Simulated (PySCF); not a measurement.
Gas-phase reaction: 2 In(CH₃)₃.NH₃ + 2 C₅H₈ (cyclic) ⇌ 2 In(CH₃)₂NH₂ + 3 C₄H₈ (isobutene)

Computed with PySCF and rigid-rotor harmonic-oscillator thermochemistry at 1 bar. † marks an energy on the PBE0/def2-TZVP geometry and frequencies. MP2 and CCSD(T) freeze the core. All species are closed-shell singlets. In: scalar-relativistic def2 core potential, no spin-orbit coupling. Adducts (In(CH₃)₃.NH₃) have no counterpoise correction, and HF, PBE, BLYP, B3LYP and PBE0 lack dispersion. In(CH₃)₃.NH₃, In(CH₃)₂NH₂: computed as isolated molecules; such fragments, hydroxides, amides, oligomers or adducts are transient or little studied in the gas. MP2 isn't extrapolated to the basis-set limit. CCSD(T) isn't extrapolated to the basis-set limit.

M06-2X/def2-TZVP† gives ΔH°(298 K) = 44 kJ.

### Question
What do MP2/def2-SVP†, PBE/def2-TZVP†, CCSD(T)/def2-SVP† give?

### Answer
MP2/def2-SVP†: 93 kJ; PBE/def2-TZVP†: 30 kJ; CCSD(T)/def2-SVP†: 79 kJ. For scale, ΔH°(298 K) is 44 kJ at this level, 60 kJ at ωB97M-V/def2-TZVP†, and runs from -31 to 93 kJ over the 14 levels computed.
